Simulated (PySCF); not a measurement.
Gas-phase reaction: 2 Si(OH)4 + 6 Si → 2 H3SiOH + 3 Si2O2

Computed with PySCF and rigid-rotor harmonic-oscillator thermochemistry at 1 bar. † marks an energy on the PBE0/def2-TZVP geometry and frequencies. Open shells (unrestricted): Si (multiplicity 3); the rest are closed-shell singlets. Spin-orbit splitting is ignored; it lowers the true energy and changes the entropy of Si. H3SiOH, Si2O2: computed as isolated molecules; such fragments, hydroxides, amides, oligomers or adducts are transient or little studied in the gas.

PBE0/def2-QZVP† gives ΔH°(298 K) = -1792 kJ.

### Question
What do BLYP/def2-TZVP†, ωB97M-V/def2-TZVP†, PBE0/def2-SVP† give?

### Answer
BLYP/def2-TZVP†: -1876 kJ; ωB97M-V/def2-TZVP†: -1961 kJ; PBE0/def2-SVP†: -1704 kJ. For scale, ΔH°(298 K) is -1792 kJ at this level, -1961 kJ at ωB97M-V/def2-TZVP†, and runs from -2310 to -1225 kJ over the 20 levels computed.
